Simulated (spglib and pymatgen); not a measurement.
## Li$_{3}$ErCl$_{6}$ in P321

Space group P321 (No. 150); a = 11.0096 Å, b = 11.0096 Å, c = 6.0240 Å, α = 90.00°, β = 90.00°, γ = 120.00°

| atom | site | symmetry | x | y | z |
|---|---|---|---|---|---|
| Li | 3f | .2. | 0.6793 | 0.6793 | 0.5000 |
| Li | 3e | .2. | 0.0000 | 0.3379 | 0.0000 |
| Li | 3e | .2. | 0.0000 | 0.6563 | 0.0000 |
| Er | 2d | 3.. | 0.3333 | 0.6667 | 0.4955 |
| Er | 1a | 32. | 0.0000 | 0.0000 | 0.0000 |
| Cl | 6g | 1 | 0.1139 | 0.2300 | 0.2323 |
| Cl | 6g | 1 | 0.1071 | 0.5460 | 0.2486 |
| Cl | 6g | 1 | 0.4401 | 0.2140 | 0.2608 |

Question: List all atoms of the conventional cell.

Answer: 30 atoms, in fractional coordinates:

```tsv
atom	x	y	z
Li	0.0000	0.3207	0.5000
Li	0.3207	0.0000	0.5000
Li	0.6793	0.6793	0.5000
Li	0.0000	0.3379	0.0000
Li	0.3379	0.0000	0.0000
Li	0.6621	0.6621	0.0000
Li	0.0000	0.6563	0.0000
Li	0.3437	0.3437	0.0000
Li	0.6563	0.0000	0.0000
Er	0.3333	0.6667	0.4955
Er	0.6667	0.3333	0.5045
Er	0.0000	0.0000	0.0000
Cl	0.1139	0.2300	0.2323
Cl	0.1161	0.8861	0.2323
Cl	0.2300	0.1139	0.7677
Cl	0.7700	0.8839	0.2323
Cl	0.8839	0.7700	0.7677
Cl	0.8861	0.1161	0.7677
Cl	0.1071	0.5460	0.2486
Cl	0.4389	0.8929	0.2486
Cl	0.4540	0.5611	0.2486
Cl	0.5460	0.1071	0.7514
Cl	0.5611	0.4540	0.7514
Cl	0.8929	0.4389	0.7514
Cl	0.2140	0.4401	0.7392
Cl	0.2261	0.7860	0.7392
Cl	0.4401	0.2140	0.2608
Cl	0.5599	0.7739	0.7392
Cl	0.7739	0.5599	0.2608
Cl	0.7860	0.2261	0.2608
```

Coordinates from mp-676361 of the Materials Project (computed, not measured). Worked out with spglib and pymatgen to 0.01 Å.
